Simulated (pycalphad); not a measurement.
An equivalent pycalphad script:

```python
from pycalphad import Database, equilibrium, calculate, variables as v
import numpy as np
db = Database('COST507.tdb')
comps = ['MG', 'CU', 'AL', 'VA']
phases = ['ALCU_DELTA', 'ALCU_EPSILON', 'ALCU_ETA', 'ALCU_PRIME', 'ALCU_THETA', 'ALCU_ZETA', 'ALMG_BETA', 'ALMG_EPS', 'ALMG_GAMMA', 'BCC_A2', 'CUMG2', 'FCC_A1', 'GAMMA_D83', 'GAMMA_H', 'HCP_A3', 'LAVES_C15', 'LAVES_C36', 'LIQUID', 'QPHASE', 'SPHASE', 'TAU', 'VPHASE']
eq = equilibrium(db, comps, phases, {v.X('CU'): 0.239, v.X('AL'): 0.032, v.T: np.arange(1650, 349, -40), v.P: 101325, v.N: 1}, output=['HM', 'SM'])
```

All values are pycalphad results on the COST 507 light-alloy database (1999) (1 atm), not direct measurements. No gas phase is included, though pure Mg would boil below 1377 °C. The data set is of 1999 and partly superseded. Phase fractions are per mole of atoms. Diffusion is slow at the low end, where real alloys seldom reach equilibrium.

Results at three of the temperatures:

```
T = 850.00 K, P = 101325 Pa, N = 1 mol of atoms
G = -45472 J/mol, H = 17257 J/mol, S = 73.80 J/(mol K)  (SER reference)
chemical potentials (J/mol): Mg -38641, Cu -62787, Al -71778
phase             fraction      x(Mg)      x(Cu)      x(Al)
LIQUID              0.9301     0.7584     0.2210     0.0207
LAVES_C15           0.0699     0.3381     0.4791     0.1828
```

```
T = 530.00 K, P = 101325 Pa, N = 1 mol of atoms
G = -26798 J/mol, H = -1458 J/mol, S = 47.81 J/(mol K)  (SER reference)
chemical potentials (J/mol): Mg -19197, Cu -47037, Al -48787
phase             fraction      x(Mg)      x(Cu)      x(Al)
CUMG2               0.5050     0.6667     0.3333       none
HCP_A3              0.3410     0.9999    1.4e-05   0.000103
LAVES_C15           0.1540     0.3337     0.4588     0.2076
```

```
T = 450.00 K, P = 101325 Pa, N = 1 mol of atoms
G = -23145 J/mol, H = -3606 J/mol, S = 43.42 J/(mol K)  (SER reference)
chemical potentials (J/mol): Mg -15553, Cu -43531, Al -43818
phase             fraction      x(Mg)      x(Cu)      x(Al)
CUMG2               0.5124     0.6667     0.3333       none
HCP_A3              0.3373     1.0000   1.74e-06   3.03e-05
LAVES_C15           0.1503     0.3334     0.4538     0.2128
```

Changes of the phase set, refined by bisection:

| T (°C) | phases above | phases below |
|---|---|---|
| 624.9 | LIQUID | LAVES_C15 + LIQUID |
| 511.6 | LAVES_C15 + LIQUID | CUMG2 + LAVES_C15 + LIQUID |
| 481.2 | CUMG2 + LAVES_C15 + LIQUID | CUMG2 + HCP_A3 + LAVES_C15 |

Database names, with the compositions (at.%) that they take in these runs: LAVES_C15: Cu 45-48 Mg 33 Al 18-22; CUMG2: Mg 67 Cu 33. HCP_A3 is hcp. An entry "none" or "no" means that the model of the phase leaves that element out.
